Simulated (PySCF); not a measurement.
Gas-phase reaction: (H2SiO)3 + 3 H2O2 = 3 SiO(OH)2 + 6 H

Computed with PySCF and rigid-rotor harmonic-oscillator thermochemistry at 1 bar. S°(298 K) at PBE0/def2-TZVP differs from the NASA 1993 table for H2O2 (-8 J/mol/K); whether the harmonic model or the table's entry is off was not settled. † marks an energy on the PBE0/def2-TZVP geometry and frequencies; other levels use their own. MP2 freezes the core. Open shells (unrestricted): H (multiplicity 2); the rest are closed-shell singlets. No R ln 2 is added for the mirror-image form of H2O2. (H2SiO)3, SiO(OH)2: computed as isolated molecules; such fragments, hydroxides, amides, oligomers or adducts are transient or little studied in the gas. MP2 isn't extrapolated to the basis-set limit; its ΔH°(298 K) is 399.5 kJ in def2-SVP and 337.9 kJ in def2-TZVPP. The harmonic model lacks anharmonicity and excited electronic states, which grow with temperature; levels with a mode under 35 cm⁻¹ are left out. Internal rotation in H2O2, SiO(OH)2 is treated as a harmonic vibration of one conformer, which makes the entropy rough. Soft modes under 120 cm⁻¹ make the harmonic entropy rough for (H2SiO)3.

| level | ΔE electronic, kJ | ΔH°(298 K), kJ | ΔS°(298 K), J/K | ΔG°(600 K), kJ |
|---|---|---|---|---|
| BLYP/def2-TZVP† | 578 | 474 | 531 | 144 |
| HF/def2-TZVP† | 310 | 206 | 531 | -124 |
| MP2/def2-SVP† | 503 | 400 | 531 | 70 |
| PBE/def2-SVP | 653 | 555 | 526 | 229 |
| PBE0/def2-SVP† | 682 | 578 | 531 | 249 |
| r2SCAN/def2-TZVP† | 571 | 467 | 531 | 138 |
ΔH° is lowest at HF/def2-TZVP† and highest at PBE0/def2-SVP†. No reference value is set beside these.
